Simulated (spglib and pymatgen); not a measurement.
## Tm$_{2}$Au in Pnma

Space group Pnma (No. 62); a = 6.985 Å, b = 4.869 Å, c = 8.736 Å, α = β = γ = 90.00°

```json
[
 {"atom": "Tm", "site": "4c", "symmetry": ".m.", "x": "0.1477", "y": "0.7500", "z": "0.0812"},
 {"atom": "Tm", "site": "4c", "symmetry": ".m.", "x": "0.4870", "y": "0.2500", "z": "0.1761"},
 {"atom": "Au", "site": "4c", "symmetry": ".m.", "x": "0.2431", "y": "0.7500", "z": "0.4028"}
]
```

In the conventional cell, repeated periodically, the Tm atom at (0.1477, 0.7500, 0.0812) of the first cell is replaced by Sc; no atom relaxes.

Q: What space group results, and how do the sites split?

A: Monoclinic, point group m (order 2, from 8), Pearson symbol mP12. Sites in one of the equivalent settings:

Space group Pm (No. 6); a = 6.9847 Å, b = 4.8686 Å, c = 8.7357 Å, α = 90.00°, β = 90.00°, γ = 90.00°

```tsv
atom	site	symmetry	x	y	z
Tm	1a	m	0.8523	0.0000	0.9188
Sc	1b	m	0.1477	0.5000	0.0812
Tm	1b	m	0.6477	0.5000	0.4188
Tm	1a	m	0.3523	0.0000	0.5812
Tm	1a	m	0.4870	0.0000	0.1761
Tm	1b	m	0.5130	0.5000	0.8239
Tm	1b	m	0.0130	0.5000	0.6761
Tm	1a	m	0.9870	0.0000	0.3239
Au	1a	m	0.2569	0.0000	0.9028
Au	1b	m	0.7431	0.5000	0.0972
Au	1b	m	0.2431	0.5000	0.4028
Au	1a	m	0.7569	0.0000	0.5972
```

Coordinates from mp-1095690 of the Materials Project (computed, not measured). Worked out with spglib and pymatgen to 0.01 Å.
